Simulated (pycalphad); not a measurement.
All values are pycalphad results on the COST 507 light-alloy database (1999) (1 atm), not direct measurements. The database dates from 1999; later assessments differ in places, in temperatures and in the compounds included.

Molar enthalpy of Al-93.06Sn (wt.%) in equilibrium (SER reference):

| T (°C) | H (kJ/mol) | phases |
|---|---|---|
| 1327 | 48.39 | liquid |
| 1247 | 46.05 | liquid |
| 1167 | 43.71 | liquid |
| 1087 | 41.37 | liquid |
| 1007 | 39.03 | liquid |
| 927 | 36.69 | liquid |
| 847 | 34.35 | liquid |
| 767 | 32.01 | liquid |
| 687 | 29.66 | liquid |
| 607 | 27.33 | liquid |
| 567 | 26.17 | liquid |
| 527 | 25.01 | liquid |
| 447 | 20.89 | liquid + fcc |
| 367 | 16.69 | liquid + fcc |
| 287 | 13.44 | liquid + fcc |
| 207 | 5.21 | bct (Sn) + fcc |
| 167 | 3.98 | bct (Sn) + fcc |
| 127 | 2.81 | bct (Sn) + fcc |

Cooling from 527 °C to 207 °C, across the freezing range, releases 19.8 kJ/mol, or 206 J/g. The slope is 29 J/(mol K) in the liquid and 31 J/(mol K) just below the solidus, where it includes any heat of precipitation. Liquidus 490 °C, solidus 229 °C. Changes were sought between steps of 40 K, so a narrower field can be missed.
